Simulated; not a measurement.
The gradient vanishes at this geometry of [ZrCl2(CH3)]+ (point group Cs).

```xyz
7

Zr     0.5295     0.9173    -0.6696
Cl     2.5962     0.7883     0.2725
Cl    -0.6153     2.6426     0.2732
C     -0.4870    -0.8435    -0.0033
H     -0.7550    -1.3087    -0.9739
H      0.1405    -1.5451     0.5509
H     -1.4089    -0.6509     0.5501
```
Charge +1, spin multiplicity 1.

**Question.** A frequency calculation with B3LYP (VWN5)-D3(BJ)/def2-TZVP with def2 ECPs, restricted follows. What does it show?

**Answer.** First-order saddle, 88i cm⁻¹. Harmonic wavenumbers (cm⁻¹): 88i, 104, 129, 154, 383, 442 (the lowest ones). The lowest imaginary mode moves mainly H5, H6, H7. Stepping along it and relaxing lowers the energy by 0.58 kcal/mol: the bonds are kept, in a shape that is pyramidal, angles summing to 315° (that point against this one: another conformation, Cl–Zr–C–H torsions 57/64/177° against 7/122/123°), and the point group is then Cs (minimum). The finite-difference Hessian keeps the D3 coordination weights fixed.
